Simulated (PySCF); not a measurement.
Gas-phase reaction: 4 InF + NO2 ⇌ 2 In2O + 2 F2 + N

Method: PySCF energies (xtb for GFN2) plus ideal-gas RRHO corrections (1 bar). † marks an energy on the PBE0/def2-TZVP geometry and frequencies; other levels use their own. MP2 and CCSD(T) freeze the core. Open shells (unrestricted): NO2 (multiplicity 2), N (multiplicity 4); the rest are closed-shell singlets. GFN2 has no spin-polarisation term. In: scalar-relativistic def2 core potential, no spin-orbit coupling. MP2 isn't extrapolated to the basis-set limit. CCSD(T) isn't extrapolated to the basis-set limit.

```csv
level,"ΔH°(298 K), kJ"
CCSD(T)/def2-SVP†,…
GFN2-xTB,…
MP2/def2-TZVPP†,1224
r2SCAN/def2-TZVP†,1257
ωB97X-V/def2-TZVP†,1257
```

Q: Complete the blanks.

A: 
- CCSD(T)/def2-SVP†, ΔH°(298 K), kJ: 1136
- GFN2-xTB, ΔH°(298 K), kJ: 1708
